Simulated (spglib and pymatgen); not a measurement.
# Ho2Co7B3: a form to analyse

Space group P6/mmm (No. 191); a = 4.999 Å, b = 4.999 Å, c = 12.802 Å, α = 90.00°, β = 90.00°, γ = 120.00°

```tsv
atom	site	symmetry	x	y	z
Ho	1b	6/mmm	0.0000	0.0000	0.5000
Ho	2e	6mm	0.0000	0.0000	0.2607
Ho	1a	6/mmm	0.0000	0.0000	0.0000
Co	2c	-6m2	0.3333	0.6667	0.0000
Co	6i	2mm	0.5000	0.5000	0.3837
Co	6i	2mm	0.5000	0.5000	0.1539
B	4h	3m.	0.3333	0.6667	0.2680
B	2d	-6m2	0.3333	0.6667	0.5000
```

Compute the powder pattern for Cu Kα1 radiation (λ = 1.54056 Å).

Simulated powder pattern, Cu Kα1, λ = 1.54056 Å (kinematic, ideal powder, no thermal factors, no anomalous dispersion; the 30 strongest lines at most, above 1 %, up to 2θ = 90°):

| 2θ (°) | d (Å) | I/Imax (%) | hkl |
|---|---|---|---|
| 20.50 | 4.329 | 28 | (1 0 -1 0) |
| 34.83 | 2.574 | 100 | (1 0 -1 4) |
| 35.02 | 2.560 | 3.4 | (0005) |
| 35.90 | 2.499 | 26 | (1 1 -2 0) |
| 38.64 | 2.328 | 2.5 | (1 1 -2 2) |
| 40.92 | 2.204 | 8.2 | (1 0 -1 5) |
| 41.69 | 2.165 | 88 | (2 0 -2 0) |
| 41.85 | 2.157 | 5.4 | (1 1 -2 3) |
| 42.31 | 2.134 | 1.9 | (2 0 -2 1) |
| 42.32 | 2.134 | 2.0 | (0006) |
| 44.13 | 2.051 | 1.7 | (2 0 -2 2) |
| 46.04 | 1.970 | 79 | (1 1 -2 4) |
| 49.82 | 1.829 | 2.1 | (0007) |
| 55.55 | 1.653 | 1.8 | (2 0 -2 5) |
| 56.17 | 1.636 | 5.0 | (2 1 -3 0) |
| 57.55 | 1.600 | 8.3 | (0008) |
| 61.75 | 1.501 | 5.6 | (1 0 -1 8) |
| 63.84 | 1.457 | 34 | (2 1 -3 4) |
| 64.52 | 1.443 | 4.7 | (3 0 -3 0) |
| 65.57 | 1.422 | 2.2 | (0009) |
| 66.92 | 1.397 | 1.7 | (2 0 -2 7) |
| 67.93 | 1.379 | 3.4 | (2 1 -3 5) |
| 69.72 | 1.348 | 9.1 | (1 1 -2 8) |
| 71.68 | 1.316 | 20 | (3 0 -3 4) |
| 73.54 | 1.287 | 15 | (2 0 -2 8) |
| 76.10 | 1.250 | 19 | (2 2 -4 0) |
| 79.81 | 1.201 | 2.0 | (3 1 -4 0) |
| 80.78 | 1.189 | 9.5 | (2 0 -2 9) |
| 84.64 | 1.144 | 5.0 | (2 1 -3 8) |
| 86.50 | 1.124 | 15 | (3 1 -4 4) |

Structure: Materials Project mp-976597, relaxed with DFT. Analysis: spglib and pymatgen, 0.01 Å.
